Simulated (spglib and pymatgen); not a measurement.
```cif
data_Br18N2Na4O2Pr8
_chemical_formula_sum 'Na4 Pr8 Br18 N2 O2'
_space_group_name_H-M_alt 'P21'
_space_group_IT_number 4
_space_group_name_Hall 'P 2yb'
_cell_length_a 8.80106
_cell_length_b 11.82613
_cell_length_c 9.84724
_cell_angle_alpha 90.000
_cell_angle_beta 106.485
_cell_angle_gamma 90.000
loop_
_atom_site_label
_atom_site_type_symbol
_atom_site_symmetry_multiplicity
_atom_site_Wyckoff_symbol
_atom_site_fract_x
_atom_site_fract_y
_atom_site_fract_z
_atom_site_occupancy
Na1 Na 2 a 0.28010 0.48960 0.57280 1
Na2 Na 2 a 0.27890 0.01290 0.57240 1
Pr1 Pr 2 a 0.09340 0.25220 0.83580 1
Pr2 Pr 2 a 0.10640 0.25200 0.21110 1
Pr3 Pr 2 a 0.20540 0.53830 0.04690 1
Pr4 Pr 2 a 0.20000 0.95190 0.04570 1
Br1 Br 2 a 0.00790 0.50480 0.30460 1
Br2 Br 2 a 0.00710 0.99880 0.30440 1
Br3 Br 2 a 0.14690 0.25240 0.53420 1
Br4 Br 2 a 0.75260 0.24960 0.14530 1
Br5 Br 2 a 0.61700 0.59640 0.11930 1
Br6 Br 2 a 0.61430 0.90370 0.12230 1
Br7 Br 2 a 0.26680 0.74970 0.26120 1
Br8 Br 2 a 0.39670 0.08990 0.30980 1
Br9 Br 2 a 0.39950 0.41150 0.31360 1
N1 N 2 a 0.05750 0.37370 0.01470 1
O1 O 2 a 0.05630 0.12280 0.01450 1
```

Problem. Decompose the zone-centre vibrations into irreducible representations and say which are IR or Raman active.

Solution. Point group 2, 34 atoms in the primitive cell, 102 modes. Γ = 51A + 51B. Acoustic: A + 2B. IR active: 50A + 49B. Raman active: 50A + 49B. Silent: none. (Labels as in phonopy's character tables, standard setting.)

Structure: Materials Project mp-684783, relaxed with DFT. Worked out with spglib and pymatgen to 0.01 Å.
